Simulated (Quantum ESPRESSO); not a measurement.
Field gradients of CaSe from the PAW reconstruction of the field gradient on a scalar-relativistic PBE ground state (a modified build of Quantum ESPRESSO, JTH datasets), 20 Ha, k-mesh 7×7×7 through Γ:

```yaml
crystal:
  lattice:
    - [0.00000, 2.98509, 2.94054]
    - [2.98509, 0.00000, 2.94054]
    - [2.98509, 2.98509, 0.00000]
  atoms:
    - { symbol: Ca, position: [0.00000, 0.00000, 0.00000] }
    - { symbol: Se, position: [0.50000, 0.50000, 0.50000] }
```
The cell was made here from a computed Materials Project entry: strained by -1 % along the cube axis and by +0.5 % across it, atoms relaxed (PBE without dispersion, pw.x of Quantum ESPRESSO, symmetry kept). The parent is CaSe in Fm-3m; whether this form has been observed was not checked. Stability against distortions was not tested.

Vzz is the sum of three terms, each taken along its main axis: the smooth valence density, the ions (nucleus and frozen core) with the augmentation charges of all other spheres, and the all-electron minus smooth density in the atom's own sphere. The split hangs on the datasets.  Cores are frozen. Ca, Se had no test against all-electron runs.

```tsv
site	smooth valence density	ions and other spheres	own sphere	Vzz (a.u.)
Ca (atom 1)	-0.007	0.007	(withheld)	(withheld)
Se (atom 2)	-0.012	0.010	(withheld)	(withheld)
```

Fill in the missing entries.


- Ca (atom 1), own sphere: -0.052
- Ca (atom 1), Vzz (a.u.): -0.052
- Se (atom 2), own sphere: -0.092
- Se (atom 2), Vzz (a.u.): -0.094
